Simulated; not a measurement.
Breaking a bond: C3H6, SMILES C=CC. The C1–C5 bond (C1 also carries H, H, H; C5 carries C, H) is stretched with both fragments frozen at the PBE0/def2-TZVP optimised geometry.

Method: the program with FIC MRCISD+Q on CASSCF(2,2)/cc-pVTZ, frozen core.

Relative to R = 1.49 Å, what are the energies at R = 1.44, 2.45, 2.97, 5.25 Å?

5.9 kJ/mol at 1.44 Å, 340.0 kJ/mol at 2.45 Å, 444.8 kJ/mol at 2.97 Å, 491.2 kJ/mol at 5.25 Å.
